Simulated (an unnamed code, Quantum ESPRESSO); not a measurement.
## MnO2 (P1, 3 atoms in the cell) computed with different codes at matched settings

Self-consistent single point.

```
CELL_PARAMETERS angstrom
      1.42770     0.82428     6.92512
     -1.42770     0.82428     6.92512
      0.00000    -1.64857     6.92512
ATOMIC_POSITIONS crystal
  Mn 0.02190 0.99744 0.97811
  O  0.36908 0.38761 0.37675
  O  0.60903 0.61495 0.64513
```
Moments meant for the start (each program seeds them in its own way; μB, in the order of the atoms Mn O O): 4.0 0.0 0.0.

All programs got the same cell, k-point mesh and kind of occupations, and the same starting moments (in the unnamed code's words: kpoints.mp_grid.grid = 5 5 5; magnetization.spin_polarized = true; scf.occupations.method = fermi_dirac; scf.occupations.width = 0.02 eV); potentials, basis and cutoffs are each program's usual ones.

```json
[
 {"code": "Quantum ESPRESSO", "model": "LDA (PZ), GBRV 1.5 ultrasoft (LDA) pseudopotentials", "pressure (GPa)": "-0.92", "largest force (eV/Å)": "1.557", "size of the net moment (μB/atom)": "1.00", "cutoff": "50 Ry"},
 {"code": "unnamed code", "model": "LDA (PW92), PAW files made with PBE", "pressure (GPa)": "-1.89", "largest force (eV/Å)": "1.503", "size of the net moment (μB/atom)": "1.00", "cutoff": "default"}
]
```

Size of the force on each atom (eV/Å):

```json
[
 {"code": "Quantum ESPRESSO", "Mn1": "1.557", "O2": "0.422", "O3": "1.290"},
 {"code": "unnamed code", "Mn1": "1.503", "O2": "0.442", "O3": "1.216"}
]
```

The spread over the programs that give each value: pressure within 0.97 GPa; largest force within 0.054 eV/Å; size of the net moment within 0.00 μB/atom.

The starting cell comes from a database of computed structures (which also holds hypothetical and non-ambient phases and stackings), without a prior relaxation at this level. Its atoms were displaced at random from the sites of space group no. 166. On the unnamed code's run: With one magnetic atom in the cell only a parallel order is possible. Forces in this geometry exceed 1 eV/Å.

Question: Why do the programs differ, and what cannot be compared?

Answer: Differences of this kind can come from the potentials, where these differ, and from what each basis and cutoff leave unconverged. The zero of total energies and Fermi levels follows the potentials and each program's conventions, so they are not compared here. The unnamed code's pressure is given at a fixed set of plane waves, as the other plane-wave codes print theirs; with its correction for the finite basis it is -1.27 GPa (the shift of 0.62 GPa shows how far the cutoff is from converged). The same LDA comes in different parametrisations, which differ slightly. Site moments depend on each program's spheres or projections; the total moment of the cell does not.

The unnamed code is a first-principles code.

Keys are those of the unnamed code.
